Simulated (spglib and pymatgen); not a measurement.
Film: SmTl, P4/mmm (No. 123), a = b = 3.6440 Å, c = 4.2518 Å, α = β = γ = 90.00°.

Substrate: Si, Fd-3m, origin choice 1 (No. 227), a = b = c = 5.4437 Å, α = β = γ = 90.00°; face (110).

### Question
Find a small coincidence cell for low-index faces of SmTl on Si (110), and its misfit.

### Answer
Several could match; the one computed here: lattice matching after Zur and McGill, cells up to 250 Å², about 3 % in length and 1 % in angle, strain as put on the film; geometry alone, chemistry at the interface ignored.

```
film face  film meshes  substrate meshes  area (Å²)  side 1 (Å)  side 2 (Å)  angle (°)  strain 1 (%)  strain 2 (%)
---------  -----------  ----------------  ---------  ----------  ----------  ---------  ------------  ------------
(001)               17                11      230.5       11.55       20.00       86.3          +0.2          +1.9
(100)                7                 5      104.8        5.44       19.25       90.0          -2.8          -0.6
(110)             none                 –          –           –           –          –             –             –
(101)               11                11      230.5        6.67       34.64       86.3          -0.2          +3.0
```

Si: Structure: Materials Project mp-149, relaxed with DFT.

Structure: Materials Project mp-2541, relaxed with DFT. (spglib and pymatgen; tolerance 0.01 Å.)
